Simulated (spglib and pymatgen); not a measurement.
Space group Cmce (No. 64); a = 14.938 Å, b = 6.338 Å, c = 6.337 Å, α = β = γ = 90.00°

```json
[
 {"atom": "K", "site": "8d", "symmetry": "2..", "x": "0.3766", "y": "0.0000", "z": "0.0000"},
 {"atom": "Cu", "site": "4a", "symmetry": "2/m..", "x": "0.0000", "y": "0.0000", "z": "0.0000"},
 {"atom": "Cl", "site": "8d", "symmetry": "2..", "x": "0.1562", "y": "0.0000", "z": "0.0000"},
 {"atom": "F", "site": "8f", "symmetry": "m..", "x": "0.0000", "y": "0.2858", "z": "0.2858"}
]
```

All Cu atoms are moved by 0.15 Å along [010], the rest is kept.

Question: Give the symmetry of the changed crystal and its independent sites.

Answer: Orthorhombic, point group mm2 (order 4, from 8), Pearson symbol oS28. (No energy is implied.) Sites in one of the equivalent settings:

Space group Aem2 (No. 39); a = 6.337 Å, b = 14.938 Å, c = 6.338 Å, α = 90.00°, β = 90.00°, γ = 90.00°

```csv
atom,site,symmetry,x,y,z
K,8d,1,0.2500,0.1266,0.2500
Cu,4c,.m.,0.2500,0.2500,0.7263
Cl,8d,1,0.2500,0.5938,0.2500
F,4c,.m.,0.4642,0.7500,0.4642
F,4c,.m.,0.0358,0.7500,0.0358
```

Structure: Materials Project mp-1023132, relaxed with DFT. Worked out with spglib and pymatgen to 0.01 Å.
